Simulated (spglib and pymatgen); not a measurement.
Simulated powder pattern, Fe Kα, λ = 1.93735 Å (kinematic, ideal powder, no thermal factors, no anomalous dispersion; the 14 strongest lines at most, above 1 %, up to 2θ = 90°):

```
2θ (°)  I/Imax (%)
------  ----------
22.23          6.7
30.69          1.3
40.79           21
44.66          100
45.35          2.4
46.94           89
59.06           71
62.62           30
63.91          1.3
65.54           27
76.97           43
77.47          1.8
84.93           22
88.38           24
```

**Question.** Which structure gives this pattern?
A. YCoC2, Amm2 (No. 38), a = 3.5748 Å, b = 4.4777 Å, c = 5.9639 Å, α = β = γ = 90.00°
B. Y(CoGe)2, I4/mmm (No. 139), a = b = 3.9308 Å, c = 10.0510 Å, α = β = γ = 90.00°
C. Y(NiGe)2, I4/mmm (No. 139), a = b = 4.0470 Å, c = 9.7028 Å, α = β = γ = 90.00°
D. Y(GeRu)2, I4/mmm (No. 139), a = b = 4.2403 Å, c = 9.8294 Å, α = β = γ = 90.00°

**Answer.** B, Y(CoGe)2, I4/mmm (No. 139), a = b = 3.9308 Å, c = 10.0510 Å, α = β = γ = 90.00°

Other candidates: YCoC2, DFT-relaxed, Materials Project mp-4248; Y(NiGe)2, DFT-relaxed, Materials Project mp-5109; Y(GeRu)2, DFT-relaxed, Materials Project mp-21001.

Coordinates from mp-4908 of the Materials Project (computed, not measured). By spglib and pymatgen, symprec 0.01 Å.
